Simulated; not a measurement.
# Offsets and T(E) for CdSe/MgSe, part 2 of 3

Aim: the band alignment of CdSe/MgSe and what a thin layer of the second crystal passes. The lead is CdSe zinc blende(111) and the layer set into it MgSe zinc blende(111), on a common net of side 4.313 Å (-1.6 % and +1.7 % against typed lattice constants near PBE's). Layer spacings come from each crystal relaxed along the normal on that net, and the joins take bond lengths estimated from both crystals. The first steps treat the bulk crystals alone. r2SCAN has lattice constants of its own, so the true strain differs.

r2SCAN DFT, plane waves, PAW files (the session's first sound run).

So far. Step 5 (The bulk crystal and its band edges, strain -0.0162 …): The searched edges give 1.04 eV, as on the mesh. Step 6 (Transmission through the layer, stack CdSe 10 / MgSe 2 …): At the listed wavevectors the lead's channels close after -0.58 eV and open again at +0.50 eV (grid energies). At +0.70 eV, 0.2 eV over the upper of these grid energies, the mean transmission is 0.64, and at -0.78 eV it is 0.85. In the worse lead the potential repeats within 14 meV, which the program lets pass.

### 7. Transmission through the layer, stack CdSe 10 / MgSe 4, barrier thickness 6.75 Å

System of this step: CdSe (10) / MgSe (4). The cell holds 14 atoms: 7 Se, 5 Cd and 2 Mg. Its edges and angles: a = 4.313 Å, b = 4.313 Å, c = 24.653 Å, α = 95.0°, β = 85.0°, γ = 120.0°. Regions: 0: CdSe, 10 atoms (5 Se and 5 Cd); 1: MgSe, 4 atoms (2 Se and 2 Mg). The structure's axis is c.

A thicker layer on the same net, with the same lead.

input.yaml reads:

```yaml
crystal:
  lattice:
    - [4.313, 0.0, 0.0]
    - [-2.1565, 3.7351675665, 0.0]
    - [2.1565, -1.2450558555, 24.5265676483]
  atoms:
    - { symbol: Se, position: [0.0, 0.0, 0.0] }
    - { symbol: Cd, position: [0.3210229244, 0.6789770756, 0.0369312267] }
    - { symbol: Se, position: [0.2849678552, 0.7150321448, 0.1450964345] }
    - { symbol: Cd, position: [0.6059907796, 0.3940092204, 0.1820276611] }
    - { symbol: Se, position: [0.5699357103, 0.4300642897, 0.290192869] }
    - { symbol: Cd, position: [-0.1090413652, 0.1090413652, 0.3271240956] }
    - { symbol: Se, position: [-0.1450964345, 0.1450964345, 0.4352893034] }
    - { symbol: Cd, position: [0.17592649, 0.82407351, 0.4722205301] }
    - { symbol: Se, position: [0.1398714207, 0.8601285793, 0.5803857379] }
    - { symbol: Cd, position: [0.4608943451, 0.5391056549, 0.6173169646] }
    - { symbol: Se, position: [0.4251318646, 0.5748681354, 0.7246044062] }
    - { symbol: Mg, position: [-0.2522256027, 0.2522256027, 0.756676808] }
    - { symbol: Se, position: [-0.2872877733, 0.2872877733, 0.86186332] }
    - { symbol: Mg, position: [0.0353547594, 0.9646452406, 0.8939357218] }
kpoints:
  mp_grid: { grid: [8, 8, 1] }
scf:
  occupations: { method: fermi_dirac, width: 0.02585 }
  max_iter: 120
hamiltonian:
  xc: r2scan
output:
  eigenvalues: true
  transmission:
    leads: [[4, 6]]
    kpoints: [[0.0, 0.0]]
    e_range: [-2.02, 2.48]
    de: 0.06
  write_potential: true
  write_density: true
  volumetric_format: npy
  elf: true
```

Command:

```
> dft run input.yaml --threads 4 --pin off --max-ram 10240MiB --backend cpu --events-out ev --progress --plain --runs-dir out
```

Wall time 67 s (4 threads of Arm Neoverse V2, shared host); peak memory 2.7 GiB; 4.3 min of CPU time.

This step gave:

* free energy: -83554.0688 eV
* Fermi energy: 6.874 eV
* potential step in the lower lead: 24.5 meV

One spin. Transmission, mean over the listed wavevectors against energy, zero at the Fermi level:

| energy (eV) | transmission, mean over the listed wavevectors |
| --- | --- |
| -2.020 | 0.638 |
| -1.780 | 0.580 |
| -1.600 | 0.544 |
| -1.420 | 0.512 |
| -1.180 | 0.479 |
| -1.000 | 0.436 |
| -0.820 | 0.342 |
| -0.580 | 0 |
| -0.400 | 0 |
| -0.220 | 0 |
| 0.020 | 0 |
| 0.200 | 0 |
| 0.380 | 0 |
| 0.620 | 0.203 |
| 0.800 | 0.290 |
| 0.980 | 0.351 |
| 1.220 | 0.414 |
| 1.400 | 0.455 |
| 1.580 | 0.489 |
| 1.820 | 0.517 |
| 1.880 | 0.517 |
| 2.000 | 0.502 |
| 2.180 | 0.368 |
| 2.420 | 0 |

Valence density in the ca plane at fractional y = 0.109, with atoms of Cd and Se within 0.2 Å of it. It is the smooth field of the valence electrons, not physical close to the nuclei.

Ten steps, logarithmic in the rise over the least value, from '0' (0 e/Å³) to '9' (25 e/Å³), each cell a mean:
```
54210000000000000001589852125774210000000000
22100000000000000001489852236996210000000000
11000000000000000001256641125775210000000000
00000000000110000000122210112333210000000000
00000000011111000001111000001121100000000000
00000000011221100011110000000011100000111100
00000000001111100011110000000001110001122110
11100000000110000011110000000011211001222210
32110000000000000001111000000011110001222210
75210000000000000000123210011111100000112110
75310000000000000001367631112332100000011100
```
Columns run along c (16.0 Å, from fractional 0.00 to 0.65 of the cell), rows up along a (4.3 Å). Atoms in or near the plane, at fractional coordinates: Cd at (0.33, 0.89), Se at (0.44, 0.85).

Electrostatic potential energy in the ca plane at fractional y = 0.109, with atoms of Cd and Se within 0.2 Å of it. With pseudopotentials it is smooth inside the atoms' cores, unlike the true potential.

Values in eV, 6 rows by 16 columns, each cell a mean:
```
 -6  -5  -5   5  11  11  11  11  10   5   4   9   6   2   7   1
  0  -2  -8   6  11  11  11  11   9  -4  -8   6  -7   3  11  10
  9   9   4   8  11  11  11  11  10   0  -4   6 -10   1  11  11
 11  11   7   4   9   5   7  11  11   8   7   9   5   6  10  10
 10  11   7   4   9   1   3  10  11  11  10  10   5  -6   5   0
  2   4  -1   8  11   8   8  11  11  10  10  10   4 -12   3  -6
```
Columns run along c (16.0 Å, from fractional 0.35 to 1.00 of the cell; values clipped at the 3rd and 97th percentile), rows up along a (4.3 Å). Atoms in or near the plane, at fractional coordinates: Se at (0.44, 0.85).

ELF in the ca plane at fractional y = 0.109, with atoms of Cd and Se within 0.2 Å of it. It is the smooth field of the valence electrons, not physical close to the nuclei.

Values, 6 rows by 16 columns, each cell a mean:
```
0.34 0.70 0.51 0.58 0.05 0.13 0.16 0.03 0.04 0.06 0.05 0.45 0.73 0.36 0.27 0.73
0.25 0.71 0.63 0.58 0.04 0.03 0.04 0.02 0.07 0.13 0.18 0.63 0.78 0.77 0.17 0.34
0.12 0.49 0.62 0.29 0.11 0.36 0.27 0.04 0.05 0.08 0.11 0.64 0.77 0.77 0.19 0.04
0.06 0.07 0.15 0.17 0.30 0.72 0.62 0.12 0.07 0.14 0.06 0.43 0.79 0.64 0.15 0.38
0.09 0.23 0.23 0.18 0.33 0.76 0.69 0.17 0.13 0.29 0.10 0.09 0.24 0.15 0.32 0.75
0.22 0.67 0.71 0.30 0.17 0.58 0.55 0.12 0.09 0.22 0.09 0.09 0.16 0.26 0.39 0.74
```
Columns run along c (16.0 Å, from fractional 0.35 to 1.00 of the cell), rows up along a (4.3 Å). Atoms in or near the plane, at fractional coordinates: Se at (0.44, 0.85).

At the listed wavevectors the lead's channels close after -0.64 eV and open again at +0.44 eV (grid energies). At +0.64 eV, 0.2 eV over the upper of these grid energies, the mean transmission is 0.21, and at -0.84 eV it is 0.36. In the worse lead the potential repeats within 24.5 meV, which the program lets pass.

### 8. Transmission through the layer, stack CdSe 10 / MgSe 6, barrier thickness 10.12 Å

System of this step: CdSe (10) / MgSe (6). The cell holds 16 atoms: 8 Se, 5 Cd and 3 Mg. Cell: a = 4.313 Å, b = 4.313 Å, c = 28.004 Å, α = 85.6°, β = 94.4°, γ = 120.0°. Regions: 0: CdSe, 10 atoms (5 Se and 5 Cd); 1: MgSe, 6 atoms (3 Se and 3 Mg). The structure's axis is c.

input.yaml reads:

```yaml
crystal:
  lattice:
    - [4.313, 0.0, 0.0]
    - [-2.1565, 3.7351675665, 0.0]
    - [-2.1565, 1.2450558555, 27.8930576829]
  atoms:
    - { symbol: Se, position: [0.0, 0.0, 0.0] }
    - { symbol: Cd, position: [0.344157965, 0.655842035, 0.0324738951] }
    - { symbol: Se, position: [0.3758614486, 0.6241385514, 0.1275843458] }
    - { symbol: Cd, position: [0.7200194136, 0.2799805864, 0.1600582409] }
    - { symbol: Se, position: [0.7517228972, 0.2482771028, 0.2551686915] }
    - { symbol: Cd, position: [0.0958808622, -0.0958808622, 0.2876425866] }
    - { symbol: Se, position: [0.1275843458, -0.1275843458, 0.3827530373] }
    - { symbol: Cd, position: [0.4717423108, 0.5282576892, 0.4152269324] }
    - { symbol: Se, position: [0.5034457944, 0.4965542056, 0.5103373831] }
    - { symbol: Cd, position: [0.8476037594, 0.1523962406, 0.5428112782] }
    - { symbol: Se, position: [0.8790499675, 0.1209500325, 0.6371499026] }
    - { symbol: Mg, position: [0.2217837993, -0.2217837993, 0.6653513979] }
    - { symbol: Se, position: [0.2526142199, -0.2526142199, 0.7578426597] }
    - { symbol: Mg, position: [0.5953480516, 0.4046519484, 0.7860441549] }
    - { symbol: Se, position: [0.6261784722, 0.3738215278, 0.8785354167] }
    - { symbol: Mg, position: [0.968912304, 0.031087696, 0.906736912] }
kpoints:
  mp_grid: { grid: [8, 8, 1] }
scf:
  occupations: { method: fermi_dirac, width: 0.02585 }
  max_iter: 120
hamiltonian:
  xc: r2scan
output:
  eigenvalues: true
  transmission:
    leads: [[4, 6]]
    kpoints: [[0.0, 0.0]]
    e_range: [-2.02, 2.48]
    de: 0.06
  write_potential: true
  write_density: true
  volumetric_format: npy
```

Run time: 86 s. Hardware: 4 threads; peak memory 3.3 GiB.

One spin. Table of transmission, mean over the listed wavevectors by energy, zero at the Fermi level:

| energy (eV) | transmission, mean over the listed wavevectors |
| --- | --- |
| -2.020 | 0.738 |
| -1.780 | 0.538 |
| -1.600 | 0.422 |
| -1.420 | 0.335 |
| -1.180 | 0.249 |
| -1.000 | 0.193 |
| -0.820 | 0.120 |
| -0.580 | 0 |
| -0.400 | 0 |
| -0.220 | 0 |
| 0.020 | 0 |
| 0.200 | 0 |
| 0.380 | 0 |
| 0.620 | 0.0630 |
| 0.800 | 0.0978 |
| 0.980 | 0.131 |
| 1.220 | 0.181 |
| 1.400 | 0.227 |
| 1.580 | 0.281 |
| 1.820 | 0.357 |
| 2.000 | 0.388 |
| 2.180 | 0.253 |
| 2.420 | 0 |

At the listed wavevectors the lead's channels close after -0.70 eV and open again at +0.44 eV (grid energies). At +0.64 eV, 0.2 eV over the upper of these grid energies, the mean transmission is 0.067, and at -0.90 eV it is 0.16. In the worse lead the potential repeats within 32 meV, which the program flags as too much for a lead, so a field runs through the lead, as a polar stacking gives, or the lead is short.

### 9. T(E) of the stack, stack CdSe 10 / MgSe 10, barrier thickness 16.85 Å

System of this step: CdSe (10) / MgSe (10). The cell holds 20 atoms: 10 Se, 5 Cd and 5 Mg. Cell: a = 4.313 Å, b = 4.313 Å, c = 34.715 Å, α = 93.6°, β = 86.4°, γ = 120.0°. Regions: 0: CdSe, 10 atoms (5 Se and 5 Cd); 1: MgSe, 10 atoms (5 Se and 5 Mg). The structure's axis is c.

input.yaml reads:

```yaml
crystal:
  lattice:
    - [4.313, 0.0, 0.0]
    - [-2.1565, 3.7351675665, 0.0]
    - [2.1565, -1.2450558555, 34.626037752]
  atoms:
    - { symbol: Se, position: [0.0, 0.0, 0.0] }
    - { symbol: Cd, position: [0.3246135347, 0.6753864653, 0.0261593959] }
    - { symbol: Se, position: [0.299074745, 0.700925255, 0.1027757649] }
    - { symbol: Cd, position: [0.6236882797, 0.3763117203, 0.1289351608] }
    - { symbol: Se, position: [0.5981494901, 0.4018505099, 0.2055515298] }
    - { symbol: Cd, position: [-0.0772369752, 0.0772369752, 0.2317109257] }
    - { symbol: Se, position: [-0.1027757649, 0.1027757649, 0.3083272947] }
    - { symbol: Cd, position: [0.2218377698, 0.7781622302, 0.3344866906] }
    - { symbol: Se, position: [0.1962989801, 0.8037010199, 0.4111030596] }
    - { symbol: Cd, position: [0.5209125148, 0.4790874852, 0.4372624555] }
    - { symbol: Se, position: [0.4955809737, 0.5044190263, 0.5132570788] }
    - { symbol: Mg, position: [-0.1786582788, 0.1786582788, 0.5359748364] }
    - { symbol: Se, position: [-0.2034937713, 0.2034937713, 0.6104813139] }
    - { symbol: Mg, position: [0.1222669762, 0.8777330238, 0.6331990715] }
    - { symbol: Se, position: [0.0974314837, 0.9025685163, 0.707705549] }
    - { symbol: Mg, position: [0.4231922311, 0.5768077689, 0.7304233066] }
    - { symbol: Se, position: [0.3983567386, 0.6016432614, 0.8049297841] }
    - { symbol: Mg, position: [-0.2758825139, 0.2758825139, 0.8276475417] }
    - { symbol: Se, position: [-0.3007180064, 0.3007180064, 0.9021540191] }
    - { symbol: Mg, position: [0.0250427411, 0.9749572589, 0.9248717768] }
kpoints:
  mp_grid: { grid: [8, 8, 1] }
scf:
  occupations: { method: fermi_dirac, width: 0.02585 }
  max_iter: 120
hamiltonian:
  xc: r2scan
output:
  eigenvalues: true
  dos: { projected: true, e_range: [-5, 7], de: 0.05 }
  transmission:
    leads: [[4, 6]]
    kpoints: [[0.0, 0.0]]
    e_range: [-2.02, 2.48]
    de: 0.06
  write_potential: true
  write_density: true
  volumetric_format: npy
checkpoint:
  write: b10.run
  compress: false
  write_wavefunctions: false
```

The job ended after 2.3 min (4 threads; peak memory 4.4 GiB; 9.1 min of CPU time).

One spin. The transmission, mean over the listed wavevectors by energy, zero at the Fermi level:

energy (eV), transmission, mean over the listed wavevectors and a bar:
```
   -2.020      0.874 ##########################
   -1.900      0.993 ##############################
   -1.780      0.886 ###########################
   -1.600      0.417 #############
   -1.420      0.169 #####
   -1.180      0.061 ##
   -1.000      0.031 #
   -0.820      0.013 
   -0.580      0.000 
   -0.400      0.000 
   -0.220      0.000 
    0.020      0.000 
    0.200      0.000 
    0.380      0.000 
    0.620      0.005 
    0.800      0.009 
    0.980      0.015 
    1.220      0.030 #
    1.400      0.055 ##
    1.580      0.113 ###
    1.820      0.339 ##########
    2.000      0.727 ######################
    2.120      0.913 ############################
    2.180      0.568 #################
    2.420      0.000
```

At the listed wavevectors the lead's channels close after -0.70 eV and open again at +0.38 eV (grid energies). At +0.58 eV, 0.2 eV over the upper of these grid energies, the mean transmission is 0.0044, and at -0.90 eV it is 0.020. In the worse lead the potential repeats within 42 meV, which the program flags as too much for a lead, so a field runs through the lead, as a polar stacking gives, or the lead is short.

### 10. The series together

Times are for 4 threads of Arm Neoverse V2, shared host. The runs compared:

| no. | barrier thickness (Å) | potential step in the lower lead (meV) | time | memory (GiB) |
| --- | --- | --- | --- | --- |
| 1 | 3.39 | 13.5 | 27 s | 1.9 |
| 2 | 6.75 | 24.5 | 67 s | 2.7 |
| 3 | 10.12 | 32.2 | 86 s | 3.3 |
| 4 | 16.85 | 42.3 | 2.3 min | 4.4 |

The runs together. Transmission, mean over the listed wavevectors against energy, zero at the Fermi level:

| energy (eV) | 3.39 | 6.75 | 10.12 | 16.85 |
| --- | --- | --- | --- | --- |
| -2.020 | 0.774 | 0.638 | 0.738 | 0.874 |
| -1.900 | 0.776 | 0.607 | 0.633 | 0.993 |
| -1.780 | 0.779 | 0.580 | 0.538 | 0.886 |
| -1.600 | 0.783 | 0.544 | 0.422 | 0.417 |
| -1.420 | 0.786 | 0.512 | 0.335 | 0.169 |
| -1.180 | 0.954 | 0.479 | 0.249 | 0.0609 |
| -1.060 | 1.01 | 0.453 | 0.212 | 0.0388 |
| -1.000 | 1.00 | 0.436 | 0.193 | 0.0309 |
| -0.820 | 0.897 | 0.342 | 0.120 | 0.0127 |
| -0.580 | 0.00112 | 0 | 0 | 0 |
| -0.400 | 0 | 0 | 0 | 0 |
| -0.220 | 0 | 0 | 0 | 0 |
| 0.020 | 0 | 0 | 0 | 0 |
| 0.200 | 0 | 0 | 0 | 0 |
| 0.380 | 0 | 0 | 0 | 1.1e-4 |
| 0.620 | 0.572 | 0.203 | 0.0630 | 0.00523 |
| 0.800 | 0.700 | 0.290 | 0.0978 | 0.00918 |
| 0.980 | 0.755 | 0.351 | 0.131 | 0.0149 |
| 1.220 | 0.797 | 0.414 | 0.181 | 0.0301 |
| 1.400 | 0.818 | 0.455 | 0.227 | 0.0554 |
| 1.580 | 0.834 | 0.489 | 0.281 | 0.113 |
| 1.820 | 0.849 | 0.517 | 0.357 | 0.339 |
| 1.880 | 0.852 | 0.517 | 0.372 | 0.447 |
| 2.000 | 0.856 | 0.502 | 0.388 | 0.727 |
| 2.120 | 0.858 | 0.442 | 0.345 | 0.913 |
| 2.180 | 0.859 | 0.368 | 0.253 | 0.568 |
| 2.420 | 0 | 0 | 0 | 0 |

### 11. Band offsets

This step: Band offsets by the line-up of averaged potentials, r2SCAN DFT, plane waves, PAW files.

The middles of both crystals in the thickest stack are taken as bulk-like. The averaged potential there ties each bulk run's band edges to one scale.

align.yaml reads:

```yaml
offset:
  left: { bulk: { run: CdSe.run }, window: [5.034, 10.958], period: 3.5587 }
  right: { bulk: { run: MgSe.run }, window: [22.548, 28.166], period: 3.3665 }
  interface: { run: b10.run, axis: 3 }
```

Command:

```
> dft align-bands align.yaml -- --threads 4 --pin off
```

It took 0.08 s on 4 threads.

This step gave:

```yaml
valence_band_offset: -0.7265 eV
conduction_band_offset: 1.237 eV
line_up_of_the_mean_potentials: -0.4687 eV
climb_of_the_potential_across_the_left_window: -0.06644 eV
climb_of_the_potential_across_the_right_window: 0.07861 eV
```

The valence offset is -0.73 eV. The program warns that the averaged potential varies by up to 0.079 eV inside a window, over its limit of 0.03 eV, so these middles are not quite bulk-like. The climbs have opposite signs, a built-in field, so the offset depends on where the windows lie. By hand: the valence edge lies +0.330 eV from the mean potential in the first crystal and +0.073 eV in the second, and the means differ by -0.469 eV across the join, so the offset is (+0.073) − (+0.330) + (-0.469) = -0.727 eV.

### 12. The alignment as a diagram

This step: Band alignment, r2SCAN DFT, plane waves, PAW files.

No new run: the edges on one scale.

Band alignment, in eV, zero at the valence edge of the left side:

|  | conduction bottom | valence top |
| --- | --- | --- |
| CdSe (r2SCAN) | 1.04 | 0.00 |
| MgSe (r2SCAN) | 2.27 | -0.73 |

### 13. Relaxing the interfaces

This step: r2SCAN DFT, plane waves, PAW files.

The stack is relaxed at a fixed cell, since the spacings at the joins were only estimated. The total length stays as laid. The atoms in the middle of the lead are held.

input.yaml, as its differences from that of step 9:

```diff
@@ -29,3 +29,3 @@
 scf:
-  occupations: { method: fermi_dirac, width: 0.02585 }
+  occupations: { method: fixed }
   max_iter: 120
@@ -33,16 +33,7 @@
   xc: r2scan
+relax:
+  f_tol: 0.03
+  max_steps: 40
+  constraints: [{ sites: [2, 3, 4, 5, 6, 7] }]
 output:
-  eigenvalues: true
-  dos: { projected: true, e_range: [-5, 7], de: 0.05 }
-  transmission:
-    leads: [[4, 6]]
-    kpoints: [[0.0, 0.0]]
-    e_range: [-2.02, 2.48]
-    de: 0.06
-  write_potential: true
-  write_density: true
-  volumetric_format: npy
-checkpoint:
-  write: b10.run
-  compress: false
-  write_wavefunctions: false
+  forces: true
```

Command:

```
> dft run input.yaml --threads 4 --pin off --max-ram 10240MiB --backend cpu --events-out ev --progress --plain --runs-dir out
```

Run time: 4.6 min. Hardware: 4 threads; peak memory 4.2 GiB; 18 min of CPU time.

The steps of the relaxation:

| step | energy less that of the first step (eV) | largest force component (eV/Å) |
| --- | --- | --- |
| 1 | 0.0000 | 0.2071 |
| 2 | -0.0034 | 0.1233 |
| 3 | -0.0047 | 0.0023 |
| 4 | -0.0047 | 0.0023 |

The atoms that moved most (Å):

| atom | dx | dy | dz | length |
| --- | --- | --- | --- | --- |
| Se11 | 0.000 | 0.000 | 0.034 | 0.034 |
| Mg18 | 0.000 | 0.000 | 0.026 | 0.026 |
| Se19 | 0.000 | 0.000 | 0.025 | 0.025 |
| Mg16 | 0.000 | 0.000 | 0.023 | 0.023 |
| Mg20 | 0.000 | 0.000 | 0.021 | 0.021 |
| Se17 | 0.000 | 0.000 | 0.021 | 0.021 |
| Mg14 | 0.000 | 0.000 | 0.020 | 0.020 |
| Se15 | 0.000 | 0.000 | 0.018 | 0.018 |

The relaxed structure:

```cif
data_structure
_symmetry_space_group_name_H-M 'P 1'
_symmetry_Int_Tables_number 1
_cell_length_a 4.3130
_cell_length_b 4.3130
_cell_length_c 34.7155
_cell_angle_alpha 93.561
_cell_angle_beta 86.439
_cell_angle_gamma 120.000
_cell_volume 557.82
loop_
_atom_site_label
_atom_site_type_symbol
_atom_site_fract_x
_atom_site_fract_y
_atom_site_fract_z
_atom_site_occupancy
Se1 Se 0.00005 0.99995 0.99985 1
Cd2 Cd 0.32463 0.67537 0.02612 1
Se3 Se 0.29907 0.70093 0.10278 1
Cd4 Cd 0.62369 0.37631 0.12894 1
Se5 Se 0.59815 0.40185 0.20555 1
Cd6 Cd 0.92276 0.07724 0.23171 1
Se7 Se 0.89722 0.10278 0.30833 1
Cd8 Cd 0.22184 0.77816 0.33449 1
Se9 Se 0.19628 0.80372 0.41117 1
Cd10 Cd 0.52086 0.47914 0.43741 1
Se11 Se 0.49526 0.50474 0.51423 1
Mg12 Mg 0.82119 0.17881 0.53643 1
Se13 Se 0.79636 0.20364 0.61093 1
Mg14 Mg 0.12207 0.87793 0.63378 1
Se15 Se 0.09726 0.90274 0.70823 1
Mg16 Mg 0.42298 0.57702 0.73107 1
Se17 Se 0.39816 0.60184 0.80553 1
Mg18 Mg 0.72387 0.27613 0.82839 1
Se19 Se 0.69905 0.30095 0.90286 1
Mg20 Mg 0.02484 0.97516 0.92548 1
```

This step gave:

- free energy: -105776.4208 eV
- Fermi energy: 5.653 eV

The largest force component on a free atom ends at 0.0023 eV/Å.

[end of part 2 of 3]

[Logs are printed without paths, hosts, clocks, repeated set-up lines and the standing remarks that a program may print on its own settings, such as how far it seeks lower states.]

[Hosts, paths, dates, database ids (printed as entryN), source tags and the programs' standing remarks are cut or masked in the printed files.]
